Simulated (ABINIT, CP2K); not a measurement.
An ABINIT input for a self-consistent single point of TiPd (P1, 2 atoms in the cell) (DFT, LDA (PW92), plane waves, PAW (JTH v2.0 LDA PAW)):

```
# TiPd, JTH v2.0 LDA PAW
pp_dirpath "./"
pseudos "Ti.LDA_PW-JTH.xml, Pd.LDA_PW-JTH.xml"
acell 3.1758000000 3.1758000000 3.1758000000 Angstrom
rprim
         1.0000000000    0.0000000000    0.0000000000
         0.0000000000    1.0000000000    0.0000000000
         0.0000000000    0.0000000000    1.0000000000
natom 2
ntypat 2
znucl 22 46
typat 1 2
xred
         0.5108640000    0.5038890000    0.5031410000
         0.9891360000    0.9961110000    0.9968590000
ecut 30
pawecutdg 60
pawxcdev 0
occopt 7
tsmear 0.00183747
nband 21
kptopt 1
ngkpt 9 9 9
nshiftk 1
shiftk 0 0 0
nstep 60
tolvrs 1.0e-10
prtwf 0
prtden 0
enunit 1
```

Task: Write the same calculation as an input for CP2K.

Result: One input that does it (others would too):

```
&GLOBAL
  PROJECT bulk
  RUN_TYPE ENERGY_FORCE
  PRINT_LEVEL MEDIUM
&END GLOBAL
&FORCE_EVAL
  METHOD Quickstep
  STRESS_TENSOR ANALYTICAL
  &DFT
    BASIS_SET_FILE_NAME BASIS_MOLOPT
    POTENTIAL_FILE_NAME GTH_POTENTIALS
    &QS
      METHOD GPW
      EPS_DEFAULT 1E-11
    &END QS
    &MGRID
      CUTOFF 600
      REL_CUTOFF 50
      NGRIDS 5
    &END MGRID
    &SCF
      SCF_GUESS ATOMIC
      EPS_SCF 1E-7
      MAX_SCF 100
      ADDED_MOS 6
      &DIAGONALIZATION
        ALGORITHM STANDARD
      &END DIAGONALIZATION
      &MIXING
        METHOD BROYDEN_MIXING
        ALPHA 0.2
        NBUFFER 8
        BETA 1
      &END MIXING
      &SMEAR ON
        METHOD GAUSSIAN
        SIGMA [eV] 0.05
      &END SMEAR
    &END SCF
    &KPOINTS
      SCHEME MONKHORST-PACK 9 9 9
    &END KPOINTS
    &XC
      &XC_FUNCTIONAL PADE
      &END XC_FUNCTIONAL
    &END XC
    &PRINT
      &MO
        EIGENVALUES T
        OCCUPATION_NUMBERS T
        NDIGITS 8
        FILENAME mo
        &EACH
          QS_SCF 0
        &END EACH
        ADD_LAST NUMERIC
      &END MO
      &MULLIKEN ON
      &END MULLIKEN
    &END PRINT
  &END DFT
  &SUBSYS
    &CELL
      A 3.17580000 0.00000000 0.00000000
      B 0.00000000 3.17580000 0.00000000
      C 0.00000000 0.00000000 3.17580000
      PERIODIC XYZ
    &END CELL
    &COORD
      SCALED
      Ti       0.51086400     0.50388900     0.50314100
      Pd      -0.01086400    -0.00388900    -0.00314100
    &END COORD
    &KIND Ti
      BASIS_SET DZVP-MOLOPT-SR-GTH-q12
      POTENTIAL GTH-PADE-q12
    &END KIND
    &KIND Pd
      BASIS_SET DZVP-MOLOPT-SR-GTH-q18
      POTENTIAL GTH-PADE-q18
    &END KIND
  &END SUBSYS
  &PRINT
    &FORCES ON
    &END FORCES
    &STRESS_TENSOR ON
    &END STRESS_TENSOR
  &END PRINT
&END FORCE_EVAL
```

Basis, cutoffs, solver keys and any potentials are the target program's own. This input uses DFT LDA (Pade form), GPW, DZVP-MOLOPT-SR-GTH basis, GTH-PADE potentials (GTH_POTENTIALS). LDA parametrisations can differ slightly between programs.

The starting cell comes from a database of computed structures (which also holds hypothetical and non-ambient phases and stackings), without a prior relaxation at this level. Its atoms were displaced at random from the sites of space group no. 221.
